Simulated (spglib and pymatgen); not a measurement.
Given:

```
TbS2
1.0
    7.90774     0.00000     0.00000
    0.00000     3.91726     0.00000
   -0.03351     0.00000     7.87078
Tb S
4 8
Direct
  0.72468   0.71088   0.37098
  0.27532   0.28912   0.62902
  0.27532   0.21088   0.12902
  0.72468   0.78912   0.87098
  0.36839   0.73822   0.37431
  0.63161   0.26178   0.62569
  0.63161   0.23822   0.12569
  0.36839   0.76178   0.87431
  0.99636   0.15892   0.39000
  0.00364   0.84108   0.61000
  0.00364   0.65892   0.11000
  0.99636   0.34108   0.89000
```

Problem. Find the space group, the conventional cell and the occupied Wyckoff positions.

Solution. Monoclinic, point group 2/m, Pearson symbol mP12; the primitive cell holds 12 atoms. Sites, in one of the equivalent choices of origin:

Space group P2₁/c (No. 14); a = 7.908 Å, b = 3.917 Å, c = 7.871 Å, α = 90.00°, β = 90.24°, γ = 90.00°

```tsv
atom	site	symmetry	x	y	z
Tb	4e	1	0.2753	0.2109	0.1290
S	4e	1	0.6316	0.2382	0.1257
S	4e	1	0.0036	0.6589	0.1100
```

Coordinates from mp-1103226 of the Materials Project (computed, not measured). By spglib and pymatgen, symprec 0.01 Å.
